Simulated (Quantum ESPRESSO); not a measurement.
Input and output of a self-consistent single point for MgC2 (P1, 6 atoms in the cell) (Quantum ESPRESSO)

Level of theory: PBEsol, GBRV 1.5 ultrasoft (PBESOL) pseudopotentials (plane waves; Quantum ESPRESSO 7.5).

Input as run:

```fortran
&control
 calculation = 'scf',
 prefix = 'run',
 outdir = './out',
 pseudo_dir = './',
 tprnfor = .true.,
 tstress = .true.,
/
&system
 ibrav = 0,
 nat = 6,
 ntyp = 2,
 ecutwfc = 40,
 ecutrho = 200,
 occupations = 'smearing',
 smearing = 'fd',
 degauss = 0.00147,
/
&electrons
 conv_thr = 1e-10,
/
ATOMIC_SPECIES
Mg    24.3050  mg_pbesol_v1.4.uspp.F.UPF
C     12.0110  c_pbesol_v1.2.uspp.F.UPF
ATOMIC_POSITIONS crystal
Mg    0.50621100    0.50035600    0.00465500
Mg    0.03097900    0.00109400    0.50496200
C     0.87402400    0.87370400   -0.01105000
C     0.10464100    0.11844000    0.00443400
C     0.60303000    0.40172200    0.49512900
C     0.38111500    0.60468500    0.50186900
K_POINTS automatic
6 6 5  0 0 0
CELL_PARAMETERS angstrom
   3.95078000     0.00000000     0.00000000
   0.00000000     3.95078000     0.00000000
   0.00000000     0.00000000     4.98709000
```

The program printed (abridged):

```
     G-vector sticks info
     --------------------
     sticks:   dense  smooth     PW     G-vecs:    dense   smooth      PW
     Sum         885     709    221                25039    17929    3065

     bravais-lattice index     =            0
     lattice parameter (alat)  =       7.4659  a.u.
     unit-cell volume          =     525.3025 (a.u.)^3
     number of atoms/cell      =            6
     number of atomic types    =            2
     number of electrons       =        36.00
     number of Kohn-Sham states=           22
     kinetic-energy cutoff     =      40.0000  Ry
     charge density cutoff     =     200.0000  Ry
     scf convergence threshold =      1.0E-10
     mixing beta               =       0.7000
     number of iterations used =            8  plain     mixing
     Exchange-correlation= SLA  PW   PSX  PSC
                           (   1   4  10   8   0   0   0)

     crystal axes: (cart. coord. in units of alat)
               a(1) = (   1.000000   0.000000   0.000000 )
               a(2) = (   0.000000   1.000000   0.000000 )
               a(3) = (   0.000000   0.000000   1.262305 )

     reciprocal axes: (cart. coord. in units 2 pi/alat)
               b(1) = (  1.000000  0.000000  0.000000 )
               b(2) = (  0.000000  1.000000  0.000000 )
               b(3) = (  0.000000  0.000000  0.792201 )

     ./mg_pbesol_v1.4.uspp.F.UPF
     Pseudo is Ultrasoft, Zval = 10.0
     Using radial grid of  821 points,  7 beta functions with:
     Q(r) pseudized with  8 coefficients,  rinner =    1.200   1.200   1.200
                                                       1.200   1.200

     ./c_pbesol_v1.2.uspp.F.UPF
     Pseudo is Ultrasoft + core correction, Zval =  4.0
     Using radial grid of  721 points,  4 beta functions with:
     Q(r) pseudized with  8 coefficients,  rinner =    1.100   1.100   1.100

     atomic species   valence    mass     pseudopotential
     Mg               10.00    24.30500     Mg( 1.00)
     C                 4.00    12.01100     C ( 1.00)

     No symmetry found

   Cartesian axes

     site n.     atom                  positions (alat units)
         1        Mg     tau(   1) = (   0.5062110   0.5003560   0.0058760  )
         2        Mg     tau(   2) = (   0.0309790   0.0010940   0.6374161  )
         3        C      tau(   3) = (   0.8740240   0.8737040  -0.0139485  )
         4        C      tau(   4) = (   0.1046410   0.1184400   0.0055971  )
         5        C      tau(   5) = (   0.6030300   0.4017220   0.6250039  )
         6        C      tau(   6) = (   0.3811150   0.6046850   0.6335118  )

     number of k points=    92  Fermi-Dirac smearing, width (Ry)=  0.0015
                       cart. coord. in units 2pi/alat
        k(    1) = (   0.0000000   0.0000000   0.0000000), wk =   0.0111111
        k(    2) = (   0.0000000   0.0000000   0.1584403), wk =   0.0222222
        k(    3) = (   0.0000000   0.0000000   0.3168806), wk =   0.0222222
   [... 89 lines left out ...]

     Dense  grid:    25039 G-vectors     FFT dimensions: (  36,  36,  45)

     Smooth grid:    17929 G-vectors     FFT dimensions: (  32,  32,  40)

     Initial potential from superposition of free atoms

     starting charge      35.3994, renormalised to      36.0000

     Self-consistent Calculation

     iteration #  1     ecut=    40.00 Ry     beta= 0.70
     Davidson diagonalization with overlap
     ethr =  1.00E-02,  avg # of iterations =  2.0

     total energy              =    -295.52811685 Ry
     estimated scf accuracy    <       1.10331452 Ry

     iteration #  2     ecut=    40.00 Ry     beta= 0.70
     Davidson diagonalization with overlap
     ethr =  3.06E-03,  avg # of iterations =  2.4

     total energy              =    -295.83440440 Ry
     estimated scf accuracy    <       0.22490611 Ry

     iteration #  3     ecut=    40.00 Ry     beta= 0.70
     Davidson diagonalization with overlap
     ethr =  6.25E-04,  avg # of iterations =  2.2

     total energy              =    -295.87264533 Ry
     estimated scf accuracy    <       0.00597744 Ry

   [... 6 blocks of this kind left out ...]

     iteration # 10     ecut=    40.00 Ry     beta= 0.70
     Davidson diagonalization with overlap
     ethr =  3.75E-11,  avg # of iterations =  2.1

     total energy              =    -295.87441808 Ry
     estimated scf accuracy    <          6.7E-10 Ry

     iteration # 11     ecut=    40.00 Ry     beta= 0.70
     Davidson diagonalization with overlap
     ethr =  1.85E-12,  avg # of iterations =  2.2

     End of self-consistent calculation

          k = 0.0000 0.0000 0.0000 (  2259 PWs)   bands (ev):

   -69.4859 -69.4165 -36.4957 -36.4694 -36.4256 -36.4019 -36.3695 -36.3083
    -9.2440  -8.1502   0.1537   0.4308   0.6985   1.0835   2.4106   3.0182
     3.2627   3.6221   6.1013   8.6804   8.9488   9.7304

          k = 0.0000 0.0000 0.1584 (  2259 PWs)   bands (ev):

   -69.4859 -69.4165 -36.4957 -36.4694 -36.4256 -36.4019 -36.3695 -36.3083
    -9.1778  -8.2152   0.0435   0.4464   0.5372   1.1332   2.7028   2.8953
     3.3898   3.5027   6.2667   8.5588   8.7743   9.7688

   [... 90 blocks of this kind left out ...]

     the Fermi energy is     5.2738 ev

!    total energy              =    -295.87441808 Ry
     estimated scf accuracy    <          6.8E-11 Ry
     smearing contrib. (-TS)   =       0.00000000 Ry
     internal energy E=F+TS    =    -295.87441808 Ry

     The total energy is F=E-TS. E is the sum of the following terms:
     one-electron contribution =    -207.85387558 Ry
     hartree contribution      =     107.97082388 Ry
     xc contribution           =     -47.27653234 Ry
     ewald contribution        =    -148.71483404 Ry

     convergence has been achieved in  11 iterations

     Forces acting on atoms (cartesian axes, Ry/au):

     atom    1 type  1   force =    -0.01984577   -0.02316613   -0.00114879
     atom    2 type  1   force =    -0.03082352    0.03358304   -0.00239161
     atom    3 type  2   force =     0.13989259    0.15283755    0.01819862
     atom    4 type  2   force =    -0.11673006   -0.13078237   -0.01487380
     atom    5 type  2   force =     0.20738928   -0.20139563   -0.00392709
     atom    6 type  2   force =    -0.17988253    0.16892354    0.00414268

     Total force =     0.470875     Total SCF correction =     0.000023

          total   stress  (Ry/bohr**3)                   (kbar)     P=       -3.22
   0.00010842  -0.00087876  -0.00005191           15.95     -129.27       -7.64
  -0.00087876  -0.00002681   0.00002804         -129.27       -3.94        4.13
  -0.00005191   0.00002804  -0.00014738           -7.64        4.13      -21.68

   JOB DONE.
```

The run converged in 11 iterations.

The starting cell comes from a database of computed structures (which also holds hypothetical and non-ambient phases and stackings), without a prior relaxation at this level. Its atoms were displaced at random from the sites of space group no. 136. Forces in this geometry exceed 1 eV/Å.

Cost on one core of a shared machine: roughly 60 s.
